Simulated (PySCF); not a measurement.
C3H7BO2, SMILES OC(B(C)C)=O. The structure is a stationary point at B3LYP-D3(BJ)/def2-SVP. The values are those of a single conformer.

Computed equilibrium geometry at B3LYP-D3(BJ)/def2-SVP (PySCF confirms it by a frequency run) as bond lengths and angles (one conformer of several):
Atoms: C1 B2 C3 C4 O5 O6 H7 H8 H9 H10 H11 H12 H13. Bond lengths (Å): C1–B2 1.565, C1–H7 1.100, C1–H8 1.102, C1–H9 1.109, B2–C3 1.565, B2–C4 1.592, C3–H10 1.102, C3–H11 1.101, C3–H12 1.109, C4–O5 1.213, C4–O6 1.350, O6–H13 0.976. Bond angles (°): B2–C1–H7 114.4, B2–C1–H8 113.2, B2–C1–H9 105.8, H7–C1–H8 109.9, H7–C1–H9 107.4, H8–C1–H9 105.5, C1–B2–C3 124.6, C1–B2–C4 117.5, C3–B2–C4 117.9, B2–C3–H10 113.1, B2–C3–H11 114.2, B2–C3–H12 106.1, H10–C3–H11 109.9, H10–C3–H12 105.8, H11–C3–H12 107.1, B2–C4–O5 121.6, B2–C4–O6 116.2, O5–C4–O6 122.3, C4–O6–H13 107.0.
Charge 0, spin multiplicity 1.
